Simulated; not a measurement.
Worked example: self-consistent single point of Sb (R-3m, 2 atoms in the cell) in the unnamed code

Computed with PBEsol, PAW files made with PBE (plane waves; the unnamed code).

This input was run:

Input for the unnamed code:
```yaml
crystal:
  lattice:
    - [3.97712800, -2.16577500, 0.00000000]
    - [3.97712800, 2.16577500, 0.00000000]
    - [2.79773900, 0.00000000, 3.56100900]
  atoms:
    - { symbol: Sb, position: [0.23791400, 0.23791400, 0.23791400] }
    - { symbol: Sb, position: [0.76650000, 0.76650000, 0.76650000] }
basis:
  ecutwfc: 420.0 eV
kpoints:
  mp_grid: { grid: [9, 9, 9] }
hamiltonian:
  xc: pbesol
  pseudopotentials: { paw: { folder: ./paw }, kind: paw }
scf:
  occupations: { method: fermi_dirac, width: 0.1 eV }
output:
  forces: true
  eigenvalues: true
  stress: true
```

Log, with long lists cut:

```
WARN dft: RAYON_NUM_THREADS=1 ignored (pool sized by the plan → 1); use --threads N
Pseudopotentials: kind: paw
Pseudopotential: Sb, paw, valence charge 15
Crystal: 2 atoms, lattice volume = 61.346 Å³
Basis set: ecut = 420 eV, 1219 PW (Γ), exchange–correlation on 64×64×64 points (8 copies of the dense FFT grid, shifted against one another)
Bands: 19, of which v1, the nominal top of the filled ones, is band 15 counted from 1 (14 counted from 0)
Symmetry: 12 space group operations
Space group: R-3m (ITA 166), of the structure as read, at distance tolerance 3.9e-5 Å
k-points: 85 of 729
PAW frozen core: Sb, regenerated for the run's functional, and the local potential with it
Initial density: superposition of atomic densities (chi_scale 0.1, normalization cell)
Initial wavefunctions: pseudopotential atomic-orbital guess
Eigensolver: davidson
Functional: x = pbesol(κ = 0.804, μ = 0.12345679012345678), c = pbesol(β = 0.046)
SCF iter   1: F=—  HF=-12816.339256 eV  |F-HF|=—  |Δ(HF+E_count)|=         —  Δρ=1.42e-2  dr2=9.52e-2  ethr=3.10e-3  ⟨swp⟩=6.1  Hψ=8643  notcnv=0
all-band conjugate gradients solve this SCF's bands
preconditioner: auto → Kerker (q_TF=auto, 2.422 Å⁻¹)
SCF iter   2: F=—  HF=-12816.331169 eV  |F-HF|=—  |Δ(HF+E_count)|=   8.09e-3  Δρ=9.20e-3  dr2=4.17e-2  ethr=3.17e-4  ⟨swp⟩=1.0  Hψ=2298  notcnv=0
SCF iter   3: F=—  HF=-12816.327041 eV  |F-HF|=—  |Δ(HF+E_count)|=   4.13e-3  Δρ=1.12e-3  dr2=1.05e-3  ethr=1.39e-4  ⟨swp⟩=2.0  Hψ=2889  notcnv=0
SCF iter   4: F=—  HF=-12816.327125 eV  |F-HF|=—  |Δ(HF+E_count)|=   8.35e-5  Δρ=6.90e-4  dr2=2.30e-4  ethr=3.51e-6  ⟨swp⟩=2.0  Hψ=2893  notcnv=0
SCF iter   5: F=—  HF=-12816.326952 eV  |F-HF|=—  |Δ(HF+E_count)|=   1.73e-4  Δρ=2.37e-4  dr2=5.43e-5  ethr=7.67e-7  ⟨swp⟩=2.0  Hψ=2890  notcnv=0
SCF iter   6: F=—  HF=-12816.326974 eV  |F-HF|=—  |Δ(HF+E_count)|=   2.21e-5  Δρ=4.99e-5  dr2=2.14e-6  ethr=1.81e-7  ⟨swp⟩=2.1  Hψ=2004  notcnv=0
SCF iter   7: F=-12816.326974 eV  HF=-12816.326974 eV  |F-HF|=4.33e-9  |Δ(HF+E_count)|=   3.67e-8  Δρ=9.12e-6  dr2=4.52e-8  ethr=3.33e-10  ⟨swp⟩=5.0  Hψ=8737  notcnv=0
SCF 1 converged in 7 iterations: F = -12816.326974 eV  dr2 = 4.52e-8
SCF converged after 7 iterations
Free energy (F): -12816.326974 eV
Harris-Foulkes:  -12816.326974 eV  (|F-HF|=4.33e-9)
Internal energy: -12816.314974 eV  (E = F + TS)
E sigma→0 (E₀):  -12816.320974 eV
Entropy (-TS):   -0.012000 eV (-6.000 meV/atom)
Fermi energy:    9.838606 eV
--- Per-component energies (eV) ---
  E_band       = -341.009788
  E_kinetic    = 325.267172
  E_local      = -3184.634208  (includes V_loc(G=0)·N_el)
  E_nonlocal   = 782.264191
  E_hartree    = 1315.454045
  E_xc         = -196.338188
  E_vxc        = -181.440789  (∫ρ·V_xc dr)
  E_paw        = -8934.730215  (= ΣΔE_a)
  E_vpaw       = -713.367314  (= ΣTr[D̂ρ^β])
  E_aug_tail   = 0.000266  (compensation charges beyond the density's cutoff)
  E_ewald      = -2924.261748
  E_core_change = 0.663710  (= ΣΔE_core)
  E_smearing   = -0.012000  (= −TS)
  E_closure    = 0.000000  (closes the sum)
  Σ components = -12816.326974   (vs F -12816.326974, Δ=0.00e0)
--- Forces (eV/Å), atoms counted from 1 ---
  atom   1  Sb    -0.14303614    -0.00000000    -0.04737288
  atom   2  Sb     0.14303614     0.00000000     0.04737288
  max |Σ_I F_I| component: 2.78e-17 eV/Å
--- Stress (GPa, compression-positive) ---
       -1.727988       0.000000      -0.147753
        0.000000      -1.281867      -0.000000
       -0.147753      -0.000000      -1.330802
  P = ⅓ Tr σ = -1.4469 GPa (-14.469 kbar)
  The stress holds the Pulay correction. Without it, at fixed plane waves, as pw.x and ABINIT print it: P = -1.4629 GPa
--- Band table (eV; the first three rows and the last of 85) ---
  k-point 0: bands = ["-19.4247", "-19.4247", "-19.3421", "-19.3421", "-19.3257", "-19.2405", "-19.2405", "-19.2354", "-19.1650", "-19.1650", "-2.6623", "4.9592", "7.8245", "8.2047", "8.2047", "12.1700", "12.6230", "12.6230", "14.9663"]
  k-point 1: bands = ["-19.4196", "-19.4180", "-19.3398", "-19.3385", "-19.3228", "-19.2434", "-19.2426", "-19.2381", "-19.1719", "-19.1704", "-2.5281", "4.4169", "7.8832", "8.1824", "8.3836", "12.0263", "12.2263", "12.2579", "14.5255"]
  k-point 2: bands = ["-19.4053", "-19.3986", "-19.3339", "-19.3284", "-19.3141", "-19.2517", "-19.2506", "-19.2445", "-19.1912", "-19.1852", "-2.1285", "3.2358", "7.9333", "8.1459", "8.7437", "11.3801", "11.4066", "11.4756", "14.6656"]
  k-point 84: bands = ["-19.3730", "-19.3729", "-19.3228", "-19.3211", "-19.3042", "-19.2567", "-19.2562", "-19.2546", "-19.2207", "-19.2203", "-0.9576", "0.9019", "7.2442", "8.2847", "9.1338", "10.5622", "10.8096", "12.2509", "16.3789"]
```

The run converged in 7 iterations.

The starting cell has typed, rounded lattice constants, without a prior relaxation at this level. Its lattice was rescaled by up to half a per cent. One atom was moved a little off its site on purpose. Spin-orbit coupling is off. The unnamed code's pressure includes its estimate of the finite-basis (Pulay) stress.
